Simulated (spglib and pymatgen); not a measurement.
```cif
data_Ce2Pt4Si4
_chemical_formula_sum 'Ce2 Si4 Pt4'
_space_group_name_H-M_alt 'P4/nmm :1'
_space_group_IT_number 129
_space_group_name_Hall 'P 4ab 2ab -1ab'
_cell_length_a 4.27585
_cell_length_b 4.27585
_cell_length_c 9.76678
_cell_angle_alpha 90.000
_cell_angle_beta 90.000
_cell_angle_gamma 90.000
loop_
_space_group_symop_operation_xyz
  'x, y, z'
  '-y+1/2, x+1/2, z'
  '-x, -y, z'
  'y+1/2, -x+1/2, z'
  'x+1/2, -y+1/2, -z'
  '-y, -x, -z'
  '-x+1/2, y+1/2, -z'
  'y, x, -z'
  '-x+1/2, -y+1/2, -z'
  'y, -x, -z'
  'x+1/2, y+1/2, -z'
  '-y, x, -z'
  '-x, y, z'
  'y+1/2, x+1/2, z'
  'x, -y, z'
  '-y+1/2, -x+1/2, z'
loop_
_atom_site_label
_atom_site_type_symbol
_atom_site_symmetry_multiplicity
_atom_site_Wyckoff_symbol
_atom_site_fract_x
_atom_site_fract_y
_atom_site_fract_z
_atom_site_occupancy
Ce1 Ce 2 c 0.00000 0.50000 0.25558 1
Si1 Si 2 b 0.50000 0.50000 0.50000 1
Si2 Si 2 c 0.50000 0.00000 0.12998 1
Pt1 Pt 2 a 0.00000 0.00000 0.00000 1
Pt2 Pt 2 c 0.50000 0.00000 0.37896 1
```

**Question.** What layers does a cut along (110) meet, and what is the surface unit cell?

**Answer.** Surface mesh 6.047 Å × 9.767 Å, angle 90.0°, area 59.06 Å². The stacking repeats (up to a lateral shift) every 3.023 Å. Layers (atoms within 0.1 Å grouped), per mesh:

| layer | height (Å) | atoms | gap to next (Å) |
|---|---|---|---|
| 1 | 0.00 | Ce2 Pt2 Si2 | 1.51 |
| 2 | 1.51 | Pt2 Si2 | 1.51 |

Structure: Materials Project mp-22438, relaxed with DFT. Analysis: spglib and pymatgen, 0.01 Å.
